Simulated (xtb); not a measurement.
xtb input (GFN1-xTB):

```bash
xtb mol.xyz --gfn 1 --sp --chrg 1 --uhf 0
```
mol.xyz:
```
2

Be    -0.00000000    -0.00000000    -0.91584085
F      0.00000000     0.00000000     0.40704038
```

Output:

```
           -------------------------------------------------
          |                Calculation Setup                |
           -------------------------------------------------

           -------------------------------------------------
          |                 G F N 1 - x T B                 |
           -------------------------------------------------

        Reference                      10.1021/acs.jctc.7b00118
      * Hamiltonian:
        H0-scaling (s, p, d)           1.850000    2.250000    2.000000
        zeta-weighting                 0.000000
      * Dispersion:
        s8                             2.400000
        a1                             0.630000
        a2                             5.000000
        s9                             0.000000
      * Repulsion:
        kExp                           1.500000
        rExp                           1.000000
      * Coulomb:
        alpha                          2.000000
        third order                    atomic
        anisotropic                    false
      * Halogen bond correction:
        rad-scale                      1.300000
        damping                        0.440000

          ...................................................
          :                      SETUP                      :
          :.................................................:
          :  # basis functions                   8          :
          :  # atomic orbitals                   8          :
          :  # shells                            4          :
          :  # electrons                         8          :
          :  # halogen bonds                     0          :
          :  max. iterations                   250          :
          :  Hamiltonian                  GFN1-xTB          :
          :  restarted?                      false          :
          :  GBSA solvation                  false          :
          :  PC potential                    false          :
          :  electronic temp.          300.0000000     K    :
          :  accuracy                    1.0000000          :
          :  -> integral cutoff          0.2500000E+02      :
          :  -> integral neglect         0.1000000E-07      :
          :  -> SCF convergence          0.1000000E-05 Eh   :
          :  -> wf. convergence          0.2000000E-04 e    :
          :  Broyden damping             0.4000000          :
          :  net charge                          1          :
          :  unpaired electrons                  0          :
          ...................................................

 iter      E             dE          RMSdq      gap      omega  full diag
   1     -5.4097201 -0.540972E+01  0.743E+00    3.43       0.0  T
   2     -5.4098083 -0.881892E-04  0.448E+00    3.28       1.0  T
   3     -5.4095371  0.271233E-03  0.313E-01    3.46       1.0  T
   4     -5.4098472 -0.310139E-03  0.441E-03    3.32      16.0  T
   5     -5.4098472 -0.316057E-07  0.143E-03    3.32      49.3  T
   6     -5.4098472 -0.728479E-09  0.586E-05    3.32    1207.3  T
   7     -5.4098472 -0.103659E-10  0.271E-07    3.32  100000.0  T

   *** convergence criteria satisfied after 7 iterations ***

         #    Occupation            Energy/Eh            Energy/eV
      -------------------------------------------------------------
         1        2.0000           -1.1362325             -30.9185
         2        2.0000           -0.8480322             -23.0761
         3        2.0000           -0.8480322             -23.0761
         4        2.0000           -0.8435199             -22.9533 (HOMO)
         5                         -0.7216210             -19.6363 (LUMO)
         6                         -0.5640561             -15.3487
         7                         -0.5640561             -15.3487
         8                         -0.1963255              -5.3423
      -------------------------------------------------------------
                  HL-Gap            0.1218989 Eh            3.3170 eV
             Fermi-level           -0.7825705 Eh          -21.2948 eV

 SCC (total)                   0 d,  0 h,  0 min,  0.001 sec
 SCC setup                      ...        0 min,  0.000 sec (  7.608%)
 Dispersion                     ...        0 min,  0.000 sec (  3.934%)
 classical contributions        ...        0 min,  0.000 sec (  1.780%)
 integral evaluation            ...        0 min,  0.000 sec ( 12.134%)
 iterations                     ...        0 min,  0.001 sec ( 55.578%)
 molecular gradient             ...        0 min,  0.000 sec (  9.987%)
 printout                       ...        0 min,  0.000 sec (  8.381%)

         :::::::::::::::::::::::::::::::::::::::::::::::::::::
         ::                     SUMMARY                     ::
         :::::::::::::::::::::::::::::::::::::::::::::::::::::
         :: total energy              -5.376499230928 Eh    ::
         :: gradient norm              0.008003599153 Eh/a0 ::
         :: HOMO-LUMO gap              3.317038350566 eV    ::
         ::.................................................::
         :: SCC energy                -5.409847230515 Eh    ::
         :: -> electrostatic           0.185537294378 Eh    ::
         :: repulsion energy           0.033482493485 Eh    ::
         :: dispersion energy         -0.000134493897 Eh    ::
         :: halogen bond corr.         0.000000000000 Eh    ::
         :: add. restraining           0.000000000000 Eh    ::
         :: total charge               1.000000000000 e     ::
         :::::::::::::::::::::::::::::::::::::::::::::::::::::

           -------------------------------------------------
          |                Property Printout                |
           -------------------------------------------------

    * Orbital Energies and Occupations

         #    Occupation            Energy/Eh            Energy/eV
      -------------------------------------------------------------
         1        2.0000           -1.1362325             -30.9185
         2        2.0000           -0.8480322             -23.0761
         3        2.0000           -0.8480322             -23.0761
         4        2.0000           -0.8435199             -22.9533 (HOMO)
         5                         -0.7216210             -19.6363 (LUMO)
         6                         -0.5640561             -15.3487
         7                         -0.5640561             -15.3487
         8                         -0.1963255              -5.3423
      -------------------------------------------------------------
                  HL-Gap            0.1218989 Eh            3.3170 eV
             Fermi-level           -0.7825705 Eh          -21.2948 eV

  Mulliken/CM5 charges         n(s)   n(p)   n(d)
     1Be    1.20190  1.38819   0.125  0.673  0.000
     2F    -0.20190 -0.38819   1.776  5.425  0.000

Wiberg/Mayer (AO) data.
largest (>0.10) Wiberg bond orders for each atom

 ---------------------------------------------------------------------------
     #   Z sym  total        # sym  WBO       # sym  WBO       # sym  WBO
 ---------------------------------------------------------------------------
     1   4 Be   1.380 --     2 F    1.380
     2   9 F    1.380 --     1 Be   1.380
 ---------------------------------------------------------------------------

Topologies differ in total number of bonds
Writing topology from bond orders to xtbtopo.mol

 dipole moment from electron density (au)
     X       Y       Z
   0.0000   0.0000  -3.0046  total (Debye):    7.637

           -------------------------------------------------
          | TOTAL ENERGY               -5.376499230928 Eh   |
          | GRADIENT NORM               0.008003599153 Eh/α |
          | HOMO-LUMO GAP               3.317038350566 eV   |
Note: The following floating-point exceptions are signalling: IEEE_DENORMAL
normal termination of xtb
           -------------------------------------------------

------------------------------------------------------------------------
------------------------------------------------------------------------
 total:
 SCF:
```
